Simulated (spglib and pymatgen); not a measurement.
# RbSn$_{2}$Br$_{5}$: one structure

Here is the system:

```
CELL_PARAMETERS angstrom
     -4.23620     4.23620     7.54782
      4.23620    -4.23620     7.54782
      4.23620     4.23620    -7.54782
ATOMIC_POSITIONS crystal
  Rb 0.25000 0.25000 0.00000
  Rb 0.75000 0.75000 0.00000
  Sn 0.18150 0.31850 0.50000
  Sn 0.81850 0.68150 0.50000
  Sn 0.31850 0.81850 0.13700
  Sn 0.68150 0.18150 0.86300
  Br 0.46969 0.29587 0.50000
  Br 0.53031 0.70413 0.50000
  Br 0.29587 0.79587 0.82618
  Br 0.70413 0.20413 0.17382
  Br 0.79587 0.96969 0.50000
  Br 0.20413 0.03031 0.50000
  Br 0.96969 0.46969 0.17382
  Br 0.03031 0.53031 0.82618
  Br 0.00000 0.00000 0.00000
  Br 0.50000 0.50000 0.00000
```

Q: What is the symmetry of this crystal? Give space group, standard cell and sites.

A: Tetragonal, point group 4/mmm, Pearson symbol tI32; the primitive cell holds 16 atoms. Sites, in one of the equivalent choices of origin:

Space group I4/mcm (No. 140); a = 8.472 Å, b = 8.472 Å, c = 15.096 Å, α = 90.00°, β = 90.00°, γ = 90.00°

```tsv
atom	site	symmetry	x	y	z
Rb	4a	422	0.0000	0.0000	0.2500
Sn	8h	m.2m	0.3185	0.1815	0.0000
Br	16l	..m	0.1631	0.3369	0.1328
Br	4c	4/m..	0.0000	0.0000	0.0000
```

Structure: Materials Project mp-567780, relaxed with DFT. Worked out with spglib and pymatgen to 0.01 Å.
